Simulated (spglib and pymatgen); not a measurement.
```cif
data_H8Cl4Mn2O4
_chemical_formula_sum 'Mn2 H8 Cl4 O4'
_space_group_name_H-M_alt 'C2/m'
_space_group_IT_number 12
_space_group_name_Hall '-C 2y'
_cell_length_a 7.69482
_cell_length_b 8.85074
_cell_length_c 3.74863
_cell_angle_alpha 90.000
_cell_angle_beta 102.313
_cell_angle_gamma 90.000
loop_
_atom_site_label
_atom_site_type_symbol
_atom_site_symmetry_multiplicity
_atom_site_Wyckoff_symbol
_atom_site_fract_x
_atom_site_fract_y
_atom_site_fract_z
_atom_site_occupancy
Mn1 Mn 2 a 0.00000 0.00000 0.00000 1
H1 H 8 j 0.08953 0.31048 0.14991 1
Cl1 Cl 4 i 0.23846 0.00000 0.59153 1
O1 O 4 g 0.00000 0.24399 0.00000 1
```

Question: Decompose the zone-centre vibrations into irreducible representations and say which are IR or Raman active.

Answer: Point group 2/m, 9 atoms in the primitive cell, 27 modes. Γ = 6Ag + 6Bg + 6Au + 9Bu. Acoustic: Au + 2Bu. IR active: 5Au + 7Bu. Raman active: 6Ag + 6Bg. Silent: none. (Labels as in phonopy's character tables, standard setting.)

Coordinates from mp-504548 of the Materials Project (computed, not measured). Analysis: spglib and pymatgen, 0.01 Å.
